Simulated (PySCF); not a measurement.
Gas-phase reaction: 6 GaF + O₂ = 2 GaF₃ + 2 Ga₂O

Method: PySCF energies plus ideal-gas RRHO corrections (1 bar). † marks an energy on the PBE0/def2-TZVP geometry and frequencies; other levels use their own. Open shells (unrestricted): O₂ (multiplicity 3); the rest are closed-shell singlets. Ga: all electrons, no relativistic terms.

PBE0/def2-SVP† gives ΔH°(298 K) = -525 kJ.

Question: What do PBE/def2-SVP, HF/def2-TZVP†, M06-2X/def2-TZVP† give?

Answer: PBE/def2-SVP: -485 kJ; HF/def2-TZVP†: -494 kJ; M06-2X/def2-TZVP†: -603 kJ. For scale, ΔH°(298 K) is -525 kJ at this level, -522 kJ at ωB97M-V/def2-TZVP†, and runs from -684 to -337 kJ over the 19 levels computed.
